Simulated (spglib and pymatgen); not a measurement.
```yaml
crystal:
  lattice:
    - [3.12183, 0.00000, 0.00000]
    - [0.00000, 5.53104, 0.00000]
    - [0.00000, 0.00000, 9.58133]
  atoms:
    - { symbol: La, position: [0.00000, 0.00000, 0.50000] }
    - { symbol: Ce, position: [0.00000, 0.50000, 0.00000] }
    - { symbol: B, position: [0.00000, 0.50000, 0.33259] }
    - { symbol: B, position: [0.00000, 0.50000, 0.66741] }
    - { symbol: B, position: [0.00000, 0.00000, 0.83434] }
    - { symbol: B, position: [0.00000, 0.00000, 0.16566] }
    - { symbol: Rh, position: [0.50000, 0.00000, 0.00000] }
    - { symbol: Rh, position: [0.50000, 0.50000, 0.50000] }
    - { symbol: Rh, position: [0.50000, 0.74808, 0.24741] }
    - { symbol: Rh, position: [0.50000, 0.25192, 0.75259] }
    - { symbol: Rh, position: [0.50000, 0.25192, 0.24741] }
    - { symbol: Rh, position: [0.50000, 0.74808, 0.75259] }
```

**Question.** Write the same structure as an XYZ file.

**Answer.** 
```xyz
12
Lattice="3.1218 0.0000 0.0000 0.0000 5.5310 0.0000 0.0000 0.0000 9.5813" Properties=species:S:1:pos:R:3 pbc="T T T"
La     0.0000     0.0000     4.7907
Ce     0.0000     2.7655     0.0000
B      0.0000     2.7655     3.1867
B      0.0000     2.7655     6.3947
B      0.0000     0.0000     7.9941
B      0.0000     0.0000     1.5872
Rh     1.5609     0.0000     0.0000
Rh     1.5609     2.7655     4.7907
Rh     1.5609     4.1377     2.3705
Rh     1.5609     1.3934     7.2108
Rh     1.5609     1.3934     2.3705
Rh     1.5609     4.1377     7.2108
```

The structure is the DFT-relaxed one (GGA, GGA+U or r2SCAN) of Materials Project entry mp-1223015. Analysis: spglib and pymatgen, 0.01 Å.
